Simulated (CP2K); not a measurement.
Two runs for the N K edge of 3-isocyanopyridine. Run A: CP2K XAS_TDP, all-electron GAPW, PBEh(45%), aug-cc-pVDZ, TDA, no relativity. Run B differs in one setting.

First lines with a strength over 0.0015. A:

| atom | energy (eV) | states | strength, one atom |
| --- | --- | --- | --- |
| N2 (bonded to 2 C) | 396.89 | 1 | 0.0256 |
|  | 397.11 | 1 | 0.0400 |
|  | 399.00 | 1 | 0.0032 |
|  | 399.45 | 1 | 0.0184 |
|  | 401.62 | 1 | 0.0067 |
| N7 (bonded to 2 C) | 394.81 | 1 | 0.0521 |
|  | 400.49 | 1 | 0.0044 |
|  | 400.66 | 1 | 0.0039 |
|  | 402.44 | 1 | 0.0052 |
|  | 402.56 | 1 | 0.0027 |

B:

| atom | energy (eV) | states | strength, one atom |
| --- | --- | --- | --- |
| N2 (bonded to 2 C) | 401.90 | 1 | 0.0253 |
|  | 402.12 | 1 | 0.0395 |
|  | 404.00 | 1 | 0.0032 |
|  | 404.46 | 1 | 0.0181 |
|  | 406.63 | 1 | 0.0066 |
| N7 (bonded to 2 C) | 399.63 | 1 | 0.0515 |
|  | 405.31 | 1 | 0.0044 |
|  | 405.48 | 1 | 0.0038 |
|  | 407.25 | 1 | 0.0052 |
|  | 407.38 | 1 | 0.0027 |

Which was it: GW2X switched on, scalar relativity switched on, the basis, the functional?

GW2X switched on. GW2X shifts an atom's lines together and keeps their spacings. Against PBEh(45%) in aug-cc-pVDZ, the leading lines move by +5.01 eV (N2, to 401.90) and +4.82 eV (N7, to 399.63).

Wall times in the study that this comes from, which may hold more runs than are used here (CP2K, core-level spectrum, PBEh(45%), all-electron, C6H4N2, 12 atoms, basis aug-cc-pVDZ): 2 runs, 62 s to 3 min each, on 2 threads of Arm Neoverse N1, shared host.

[Hosts, paths, dates, database ids (printed as entryN), source tags and the programs' standing remarks are cut or masked in the printed files.]
